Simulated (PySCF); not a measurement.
Gas-phase reaction: SnF4 + 2 ClO = SnF2 + 2 ClF + O2

Energies from PySCF (xtb for GFN2), thermal terms from the rigid-rotor harmonic-oscillator model, ideal gas at 1 bar. † marks an energy on the PBE0/def2-TZVP geometry and frequencies; other levels use their own. Open shells (unrestricted): ClO (multiplicity 2), O2 (multiplicity 3); the rest are closed-shell singlets. GFN2 has no spin-polarisation term. Spin-orbit splitting is ignored; it lowers the true energy and changes the entropy of ClO. B3LYP is the form with VWN-RPA correlation. Sn: scalar-relativistic def2 core potential, no spin-orbit coupling.

```tsv
level	ΔH°(298 K), kJ
B3LYP/def2-TZVP†	?
GFN2-xTB	?
M06-2X/def2-TZVP†	238
PBE/def2-SVP	139
PBE/def2-TZVP†	?
PBE0/def2-SVP†	149
LDA/def2-TZVP†	203
ωB97M-V/def2-TZVP†	?
```

Q: What belongs in the gaps?

A: 
- B3LYP/def2-TZVP†, ΔH°(298 K), kJ: 192
- GFN2-xTB, ΔH°(298 K), kJ: -11
- PBE/def2-TZVP†, ΔH°(298 K), kJ: 192
- ωB97M-V/def2-TZVP†, ΔH°(298 K), kJ: 211
